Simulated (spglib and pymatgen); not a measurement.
Simulated powder pattern, Co Kα, λ = 1.79026 Å (kinematic, ideal powder, no thermal factors, no anomalous dispersion; the 14 strongest lines at most, above 1 %, up to 2θ = 90°):

```csv
2θ (°),I/Imax (%)
35.68,23
43.69,49
43.76,100
44.56,19
44.62,27
48.71,14
49.11,83
49.30,41
67.97,16
68.51,14
76.36,14
88.10,18
88.24,17
88.49,17
```

### Question
To which candidate does the pattern belong?
(A) Tm2(Ga3Rh)3, Cmcm (No. 63), a = 12.8775 Å, b = 7.4712 Å, c = 9.4317 Å, α = β = γ = 90.00°
(B) Tm6GaNi2, Immm (No. 71), a = 9.1120 Å, b = 9.3905 Å, c = 9.6895 Å, α = β = γ = 90.00°
(C) Tm8Rh5C12, C2/m (No. 12), a = 27.7654 Å, b = 3.4815 Å, c = 7.3456 Å, α = γ = 90.00°, β = 94.42°
(D) Tm6GaCo2, Immm (No. 71), a = 9.0626 Å, b = 9.3660 Å, c = 9.6030 Å, α = β = γ = 90.00°

### Answer
A, Tm2(Ga3Rh)3, Cmcm (No. 63), a = 12.8775 Å, b = 7.4712 Å, c = 9.4317 Å, α = β = γ = 90.00°

Other candidates: Tm6GaCo2, DFT-relaxed, Materials Project mp-971844; Tm6GaNi2, DFT-relaxed, Materials Project mp-1188961; Tm8Rh5C12, DFT-relaxed, Materials Project mp-1191607.

Coordinates from mp-1208059 of the Materials Project (computed, not measured). (spglib and pymatgen; tolerance 0.01 Å.)
